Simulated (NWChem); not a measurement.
Molecule: C2H8BN; SMILES BN(C)C

```xyz
12

B      0.0000     0.0000     1.5437
H      1.0463     0.0000     2.1259
H     -1.0463     0.0000     2.1259
N      0.0000     0.0000     0.1507
C     -1.2171     0.0000    -0.6522
C      1.2171     0.0000    -0.6522
H     -1.2595     0.8870    -1.3004
H     -1.2595    -0.8870    -1.3004
H     -2.0909     0.0000     0.0014
H      1.2595    -0.8870    -1.3004
H      1.2595     0.8870    -1.3004
H      2.0909     0.0000     0.0014
```
Atoms are numbered in this order, from 1.

Results from NWChem. Geometry: optimised at B3LYP/6-31G* (spherical d). Vertical excitations in the gas phase; the lowest state need not have the same character in each row.

For level BHandHLYP/def2-SVP, full TDDFT:

- lowest excitation, singlet (eV) = 7.47
- oscillator strength of that lowest state = 0.317
- orbital gap (eV) = 10.02

How do the values read with level Hartree-Fock/def2-SVP, TDHF instead?


| Property | Result |
|---|---|
| lowest excitation, singlet (eV) | 8.12 |
| oscillator strength of that lowest state | 0.333 |
| orbital gap (eV) | 14.38 |
